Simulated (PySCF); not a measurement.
ClO3Re (SMILES [O]=[Re](=[O])(=[O])[Cl]), singlet, geometry from GFN2-xTB (such geometries of metal compounds can be far from the true shape) (core potentials on Re). Base run: DF-PBE0/def2-SVP (PySCF).

Here is a job for PySCF.
```python
from pyscf import gto, scf, dft

mol = gto.M(
    atom='''
Re    0.16812656   -0.01347504   -0.11910118
O     1.15972568    1.26571270    0.26276853
O     0.90492451   -1.46700243    0.21226182
O    -0.32992847    0.06225496   -1.70391054
Cl   -1.55807447    0.12487682    1.10374294
''',
    basis='def2-svp',
    ecp={'Re': 'def2-svp'},
    verbose=4,
    symmetry=True,
)

mf = dft.RKS(mol)
mf.xc = 'pbe0'
mf = mf.density_fit(auxbasis='def2-universal-jkfit')
mf.kernel()
mf.analyze()
```

Each row names what was changed in the base input (with any setting that the change needs).

```json
[
 {"change": "base", "ΔE vs base (eV)": "0.00", "point group used": "Cs", "SCF cycles": "11", "outcome": "converged"},
 {"change": "irrep_nelec = A':36 A\":20", "ΔE vs base (eV)": "12.29", "point group used": "Cs", "SCF cycles": "17", "outcome": "converged"},
 {"change": "irrep_nelec = A':40 A\":16", "ΔE vs base (eV)": "-", "point group used": "-", "SCF cycles": "50", "outcome": "not converged"},
 {"change": "symmetry = off", "ΔE vs base (eV)": "0.00", "point group used": "C1", "SCF cycles": "11", "outcome": "converged"}
]
```
